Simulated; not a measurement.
In doubt: masses and optical values from hybrid runs of this build are listed as unsure, which bears on the screening that GW takes from such a start.

Rows from a G0W0 calculation on BaSrYBiO6 (F-43m) (G0W0 on HSE06, plane waves, PAW; PAW set soft_1; 4×4×4 mesh, 368 empty bands, screening to 100 eV, PAW set soft_1 files), in eV. Spin-orbit coupling is left out.

```tsv
row	k	band	start	Σx	Σc at the solution	Vxc
A	Γ	v1	7.148	-25.799	4.467	-21.537
B	Γ	c1	10.587	-15.604	-2.701	-19.285
C	Γ	c2	13.483	-5.569	-3.791	-9.904
```

Question: Work out each quasiparticle level and how far it moved.

The quasiparticle equation reads E = start + Σx + Σc(E) − Vxc.

```tsv
row	E (eV)	shift (eV)
A	7.353	+0.205
B	11.568	+0.981
C	14.027	+0.544
```

Limits: not at the basis limit; no spin-orbit coupling.

Cost of the run (G0W0, HSE06, BaSrYBiO6, 10 atoms, k-mesh 4×4×4, cutoff 420 eV, 368 empty bands, screening cutoff 100 eV, contour deformation): 41 s of wall time on 1 × NVIDIA H100 80GB HBM3 (shared by up to 6 runs) with 2 threads of AMD EPYC 7R13 (Zen 3), shared host.

[Paths, hosts, dates, memory and timing lines, banners, echoed tables and standing remarks are left out of the program output.]

[Logs are printed without paths, hosts, clocks, repeated set-up lines and the standing remarks that a program may print on its own settings, such as how far it seeks lower states.]

[Runs of the session that timed out or met a known fault of the program may be left out.]

[Cells called generated may have been cut or substituted from an entry of the Crystallography Open Database or the Materials Project.]

[Hosts, paths, dates, database ids (printed as entryN), source tags and the programs' standing remarks are cut or masked in the printed files.]
